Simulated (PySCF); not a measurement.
PySCF input file for Cl5HSi2, SMILES Cl[SiH]([Si](Cl)(Cl)Cl)Cl, ωB97X-D3(BJ)/def2-SVP. The structure is a stationary point at ωB97X-D3(BJ)/def2-SVP. The values are those of a single conformer.

```python
import numpy as np
from pyscf import gto, scf, dft
from pyscf.hessian import thermo

mol = gto.M(
    atom='''
    Cl    2.15808417   -0.05461565   -1.68364798
    Si    1.27840683    0.72242346    0.00000000
    Cl    2.15808417   -0.05461566    1.68364798
    Si   -0.91535532    0.00718643    0.00000000
    Cl   -0.95456248   -2.03356423   -0.00000001
    Cl   -1.87244237    0.70643964    1.66697485
    Cl   -1.87244238    0.70643964   -1.66697484
    H     1.43302010    2.19403780   -0.00000000
    ''',
    basis='def2-SVP',
    charge=0,
    spin=0,
    max_memory=1600,
    verbose=3,
)
mf = dft.RKS(mol, xc='wb97x-d3bj').density_fit(auxbasis='def2-universal-jkfit')
mf.grids.level = 3
mf.conv_tol = 1e-11
mf.max_cycle = 100
mf.kernel()

# [left out here: the lines that compute and print the analytic Hessian (its translational invariance restored by hand, since the grid's response is missing), thermochemistry and intensities]
```

It prints:

```
converged SCF energy = -2880.02659740871

WARN: DFTD3 does not support analytical Hessian, using finite difference


WARN: Mole.unit (angstrom) is changed to Bohr

Mode                                 0                   1                   2
Irrep
Freq [cm^-1]                       21.3449             51.9719             65.7370
Reduced mass [au]                  26.3796             35.1484             25.6238
Force const [Dyne/A]                0.0071              0.0559              0.0652
Char temp [K]                      30.7106             74.7759             94.5810
Normal mode                   x     y     z       x     y     z       x     y     z
       0  Cl                 0.01 -0.09  0.02    0.08  0.03  0.01    0.04  0.05  0.00
       1  Si                 0.00  0.00 -0.02    0.00 -0.00 -0.02   -0.01 -0.01 -0.00
       2  Cl                -0.01  0.09  0.02   -0.08 -0.03  0.01    0.04  0.05 -0.00
       3  Si                 0.00  0.00 -0.01    0.00  0.00 -0.03   -0.01 -0.05 -0.00
       4  Cl                 0.00  0.00 -0.06    0.00  0.00  0.00   -0.12 -0.04 -0.00
       5  Cl                 0.02 -0.05  0.02    0.08  0.03  0.01    0.03 -0.00  0.00
       6  Cl                -0.02  0.05  0.02   -0.08 -0.03  0.01    0.03 -0.00 -0.00
       7   H                 0.00  0.00 -0.10    0.00 -0.00  0.00   -0.10 -0.00 -0.00
Mode                                 3                   4                   5
Irrep
Freq [cm^-1]                      124.3999            133.4778            175.1699
Reduced mass [au]                  35.0166             28.8917             30.3602
Force const [Dyne/A]                0.3193              0.3033              0.5489
Char temp [K]                     178.9838            192.0449            252.0304
Normal mode                   x     y     z       x     y     z       x     y     z
       0  Cl                -0.08  0.01 -0.03    0.06 -0.00 -0.03    0.01 -0.01  0.03
       1  Si                -0.01  0.01 -0.00    0.00 -0.00 -0.06    0.01  0.04  0.00
       2  Cl                -0.08  0.01  0.03   -0.06  0.00 -0.03    0.01 -0.01 -0.03
       3  Si                 0.02 -0.01  0.00   -0.00  0.00  0.01   -0.01  0.06  0.00
       4  Cl                 0.00 -0.01  0.00   -0.00  0.00  0.08   -0.04  0.07 -0.00
       5  Cl                 0.07 -0.01  0.03   -0.04 -0.06  0.01    0.01 -0.06  0.06
       6  Cl                 0.07 -0.01 -0.03    0.04  0.06  0.01    0.01 -0.06 -0.06
       7   H                 0.01  0.01 -0.00   -0.00 -0.00 -0.08    0.05  0.04  0.00
Mode                                 6                   7                   8
Irrep
Freq [cm^-1]                      198.3628            201.6272            246.2837
Reduced mass [au]                  30.7372             20.1390             22.1862
Force const [Dyne/A]                0.7126              0.4824              0.7929
Char temp [K]                     285.4000            290.0967            354.3474
Normal mode                   x     y     z       x     y     z       x     y     z
       0  Cl                -0.03  0.00  0.02   -0.01  0.01 -0.08    0.02  0.02 -0.04
       1  Si                -0.00  0.00  0.03    0.09 -0.02  0.00   -0.03 -0.11 -0.00
       2  Cl                 0.03 -0.00  0.02   -0.01  0.01  0.08    0.02  0.02  0.04
       3  Si                -0.00  0.00 -0.08    0.04  0.03 -0.00   -0.07  0.02  0.00
       4  Cl                 0.00  0.00  0.08   -0.04  0.03  0.00    0.04  0.01 -0.00
       5  Cl                 0.05 -0.06 -0.04   -0.03 -0.03 -0.02   -0.00  0.01  0.06
       6  Cl                -0.05  0.06 -0.04   -0.03 -0.03  0.02   -0.00  0.01 -0.06
       7   H                -0.00  0.00  0.05    0.14 -0.03  0.00   -0.06 -0.10 -0.00
Mode                                 9                  10                  11
Irrep
Freq [cm^-1]                      391.0529            523.3659            610.5933
Reduced mass [au]                  17.1857             25.8400             13.8084
Force const [Dyne/A]                1.5484              4.1702              3.0332
Char temp [K]                     562.6380            753.0070            878.5078
Normal mode                   x     y     z       x     y     z       x     y     z
       0  Cl                 0.01 -0.01 -0.02    0.03 -0.03 -0.06    0.03 -0.03 -0.05
       1  Si                 0.07  0.08  0.00   -0.06  0.09  0.00    0.00 -0.00  0.13
       2  Cl                 0.01 -0.01  0.02    0.03 -0.03  0.06   -0.03  0.03 -0.05
       3  Si                -0.02 -0.01 -0.00   -0.07 -0.03  0.00   -0.00  0.00 -0.06
       4  Cl                 0.00 -0.08  0.00    0.00  0.03  0.00    0.00 -0.00  0.00
       5  Cl                -0.03  0.03  0.06    0.02 -0.01 -0.03   -0.01  0.01  0.02
       6  Cl                -0.03  0.03 -0.06    0.02 -0.01  0.03    0.01 -0.01  0.02
       7   H                 0.15  0.07  0.00    0.00  0.08  0.00    0.00 -0.00  0.20
Mode                                12                  13                  14
Irrep
Freq [cm^-1]                      612.8889            633.2354            639.9435
Reduced mass [au]                   5.7073             24.6108             18.3637
Force const [Dyne/A]                1.2631              5.8144              4.4309
Char temp [K]                     881.8107            911.0847            920.7362
Normal mode                   x     y     z       x     y     z       x     y     z
       0  Cl                 0.01 -0.02 -0.02   -0.01  0.01  0.02   -0.01  0.01  0.02
       1  Si                -0.07  0.02  0.00   -0.00  0.00 -0.06    0.05 -0.01 -0.00
       2  Cl                 0.01 -0.02  0.02    0.01 -0.01  0.02   -0.01  0.01 -0.02
       3  Si                 0.12 -0.04 -0.00   -0.00  0.00 -0.14   -0.02 -0.14 -0.00
       4  Cl                -0.00  0.02  0.00   -0.00 -0.00  0.00    0.00  0.08  0.00
       5  Cl                -0.03  0.02  0.04   -0.03  0.02  0.05   -0.01  0.01  0.01
       6  Cl                -0.03  0.02 -0.04    0.03 -0.02  0.05   -0.01  0.01 -0.01
       7   H                -0.38  0.05  0.00    0.00  0.00 -0.09    0.15 -0.02 -0.00
Mode                                15                  16                  17
Irrep
Freq [cm^-1]                      780.5641            811.3587           2310.8697
Reduced mass [au]                   1.3049              1.0951              1.0425
Force const [Dyne/A]                0.4684              0.4247              3.2800
Char temp [K]                    1123.0580           1167.3645           3324.8270
Normal mode                   x     y     z       x     y     z       x     y     z
       0  Cl                 0.01  0.01 -0.00    0.00  0.01 -0.00   -0.00 -0.00 -0.00
       1  Si                -0.08 -0.01  0.00   -0.00 -0.00  0.05   -0.00 -0.03  0.00
       2  Cl                 0.01  0.01  0.00   -0.00 -0.01 -0.00   -0.00 -0.00  0.00
       3  Si                 0.04 -0.01  0.00    0.00  0.00 -0.00    0.00 -0.00 -0.00
       4  Cl                -0.00 -0.01 -0.00    0.00 -0.00  0.00   -0.00 -0.00  0.00
       5  Cl                -0.01  0.00  0.01    0.00 -0.00 -0.00   -0.00  0.00  0.00
       6  Cl                -0.01  0.00 -0.01   -0.00  0.00 -0.00   -0.00  0.00 -0.00
       7   H                 0.86 -0.11  0.00    0.00 -0.00 -0.95    0.11  0.97  0.00
temperature 298.1500 [K]
pressure 101325.00 [Pa]
Rotational constants [GHz] 0.84284 0.57155 0.46768
Symmetry number 1
Zero-point energy (ZPE) 0.01944 [Eh]   51034.174 [J/mol]
                           tot       elec      trans        rot        vib
Entropy [J/mol/K]       449.386      0.000    176.806    132.358    140.223
Cv [J/mol/K]            129.687      0.000     12.472     12.472    104.743
Cp [J/mol/K]            138.001      0.000     20.786     12.472    104.743
Internal energy [J/mol]                      3718.434   3718.434  70407.627
Internal energy [Eh]   -2879.99695  -2880.02660
Enthalpy [J/mol]                             6197.391   3718.434  70407.627
Enthalpy [Eh]          -2879.99600
Gibbs free energy [J/mol]                  -46517.224 -35744.091  28600.213
Gibbs free energy [Eh] -2880.04704
mode   freq/cm-1   IR/(km/mol)
   1       21.34         0.093
   2       51.97         0.931
   3       65.74         1.755
   4      124.40         0.022
   5      133.48         0.520
   6      175.17         5.796
   7      198.36         2.011
   8      201.63        16.955
   9      246.28        24.334
  10      391.05        10.974
  11      523.37       124.530
  12      610.59        17.863
  13      612.89        66.532
  14      633.24       236.786
  15      639.94       137.302
  16      780.56       102.818
  17      811.36       104.498
  18     2310.87        74.650
max |gradient| / (hartree/bohr): 1.913696334558744e-05
APT charges: [-0.5483  1.393  -0.5483  1.6797 -0.5538 -0.5754 -0.5754 -0.2715]
```

Self-consistency was reached.
